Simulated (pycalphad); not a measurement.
An equivalent pycalphad script:

```python
from pycalphad import Database, equilibrium, calculate, variables as v
import numpy as np
db = Database('COST507.tdb')
comps = ['MG', 'AL', 'CU', 'VA']
phases = ['ALCU_DELTA', 'ALCU_EPSILON', 'ALCU_ETA', 'ALCU_PRIME', 'ALCU_THETA', 'ALCU_ZETA', 'ALMG_BETA', 'ALMG_EPS', 'ALMG_GAMMA', 'BCC_A2', 'CUMG2', 'FCC_A1', 'GAMMA_D83', 'GAMMA_H', 'HCP_A3', 'LAVES_C15', 'LAVES_C36', 'LIQUID', 'QPHASE', 'SPHASE', 'TAU', 'VPHASE']
eq = equilibrium(db, comps, phases, {v.X('AL'): 0.0339, v.X('CU'): 0.0072, v.T: np.arange(1050, 349, -25), v.P: 101325, v.N: 1}, output=['HM', 'SM'])
```

All values are pycalphad results on the COST 507 light-alloy database (1999) (1 atm), not direct measurements. The database dates from 1999; later assessments differ in places, in temperatures and in the compounds included. Phase fractions are per mole of atoms. Kinetics are ignored, which matters at the lower temperatures.

Results at three of the temperatures:

```
T = 900.00 K, P = 101325 Pa, N = 1 mol of atoms
G = -41191 J/mol, H = 24941 J/mol, S = 73.48 J/(mol K)  (SER reference)
chemical potentials (J/mol): Mg -39988, Al -63066, Cu -98347
phase             fraction      x(Mg)      x(Al)      x(Cu)
LIQUID              1.0000     0.9589     0.0339     0.0072
```

```
T = 825.00 K, P = 101325 Pa, N = 1 mol of atoms
G = -36221 J/mol, H = 15586 J/mol, S = 62.80 J/(mol K)  (SER reference)
chemical potentials (J/mol): Mg -35410, Al -50296, Cu -77924
phase             fraction      x(Mg)      x(Al)      x(Cu)
HCP_A3              0.8728     0.9773     0.0226   9.52e-05
LIQUID              0.1272     0.8329     0.1112     0.0560
```

```
T = 625.00 K, P = 101325 Pa, N = 1 mol of atoms
G = -24682 J/mol, H = 8566 J/mol, S = 53.20 J/(mol K)  (SER reference)
chemical potentials (J/mol): Mg -24078, Al -32625, Cu -67801
phase             fraction      x(Mg)      x(Al)      x(Cu)
HCP_A3              0.9763     0.9741     0.0259   3.56e-06
LAVES_C36           0.0237     0.3335     0.3628     0.3037
```

Changes of the phase set, refined by bisection:

| T (°C) | phases above | phases below |
|---|---|---|
| 625.2 | liquid | hcp + liquid |
| 516.8 | hcp + liquid | hcp + LAVES_C15 + liquid |
| 511.1 | hcp + LAVES_C15 + liquid | hcp + LAVES_C15 |
| 473.6 | hcp + LAVES_C15 | hcp + LAVES_C15 + LAVES_C36 |
| 469.6 | hcp + LAVES_C15 + LAVES_C36 | hcp + LAVES_C36 |
| 337.3 | hcp + LAVES_C36 | hcp + LAVES_C36 + QPHASE |
| 300.3 | hcp + LAVES_C36 + QPHASE | hcp + QPHASE |
| 188.0 | hcp + QPHASE | hcp + QPHASE + TAU |
| 123.4 | hcp + QPHASE + TAU | hcp + TAU |

Database names, with the compositions (at.%) that they take in these runs: LAVES_C15: Cu 36 Mg 34 Al 30; LAVES_C36: Al 34-37 Mg 33 Cu 30-32; QPHASE: Al 44 Mg 38 Cu 19; TAU: Al 48 Mg 40 Cu 12. HCP_A3 is hcp.
